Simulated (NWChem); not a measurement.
```
                  SMILES    formula       geometry optimised at
-  ---------------------  ---------  --------------------------
A        N#C/C=N/[SiH2]N   C2H5N3Si  B3LYP/6-31G* (spherical d)
B  [Si@@H](N)(Cl)[SiH2]O  Si2NH6OCl               PBE0/def2-SVP
C       N1[SiH](N=CC=1)N   C2H5N3Si  B3LYP/6-31G* (spherical d)
D     N1C=N[Si@@H](N)C=1   C2H5N3Si  B3LYP/6-31G* (spherical d)
```

Q: Rank by dipole moment, lowest first, as NWChem gives it at CAM-B3LYP/def2-TZVP. Flexible species stand in one conformer each, which need not be the lowest.

A: C (1.36 D), B (2.00 D), D (2.37 D), A (3.88 D)
